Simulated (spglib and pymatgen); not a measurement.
## Ca2H3Br: a form to analyse

A powder of Ca2H3Br is trigonal.

Simulated powder pattern, Cu Kα, λ = 1.54184 Å (kinematic, ideal powder, no thermal factors, no anomalous dispersion; the 18 strongest lines at most, above 1 %, up to 2θ = 90°):

```json
[
 {"2θ (°)": "12.92", "I/Imax (%)": "15"},
 {"2θ (°)": "26.37", "I/Imax (%)": "7.4"},
 {"2θ (°)": "29.47", "I/Imax (%)": "100"},
 {"2θ (°)": "37.37", "I/Imax (%)": "57"},
 {"2θ (°)": "39.44", "I/Imax (%)": "14"},
 {"2θ (°)": "46.54", "I/Imax (%)": "28"},
 {"2θ (°)": "48.07", "I/Imax (%)": "4.2"},
 {"2θ (°)": "48.50", "I/Imax (%)": "3.8"},
 {"2θ (°)": "56.05", "I/Imax (%)": "15"},
 {"2θ (°)": "60.59", "I/Imax (%)": "11"},
 {"2θ (°)": "61.14", "I/Imax (%)": "13"},
 {"2θ (°)": "62.60", "I/Imax (%)": "20"},
 {"2θ (°)": "73.56", "I/Imax (%)": "3.1"},
 {"2θ (°)": "74.73", "I/Imax (%)": "6.8"},
 {"2θ (°)": "75.73", "I/Imax (%)": "12"},
 {"2θ (°)": "79.69", "I/Imax (%)": "4.6"},
 {"2θ (°)": "80.18", "I/Imax (%)": "11"},
 {"2θ (°)": "86.35", "I/Imax (%)": "4.3"}
]
```

**Question.** Index the lines and give the lattice centring and cell parameters.

**Answer.** Centring P, a = 3.9029 Å, b = 3.9029 Å, c = 6.8535 Å, α = 90.00°, β = 90.00°, γ = 120.00°. Lines: 12.92° (0001), 26.37° (1 0 -1 0), 29.47° (0 1 -1 1)+(1 0 -1 1), 37.37° (1 0 -1 2)+(0 1 -1 2), 39.44° (0003), 46.54° (1 1 -2 0), 48.07° (1 0 -1 3)+(0 1 -1 3), 48.50° (1 1 -2 1), 56.05° (2 0 -2 1)+(0 2 -2 1), 60.59° (0 1 -1 4)+(1 0 -1 4), 61.14° (0 2 -2 2)+(2 0 -2 2), 62.60° (1 1 -2 3), 73.56° (1 1 -2 4), 74.73° (1 0 -1 5)+(0 1 -1 5), 75.73° (1 2 -3 1)+(2 1 -3 1), 79.69° (2 0 -2 4)+(0 2 -2 4), 80.18° (2 1 -3 2)+(1 2 -3 2), 86.35° (3 0 -3 0). The structure behind the pattern has space group P-3m1 (No. 164); the lines alone need not fix it.

Structure: Materials Project mp-1018656, relaxed with DFT. Analysis: spglib and pymatgen, 0.01 Å.
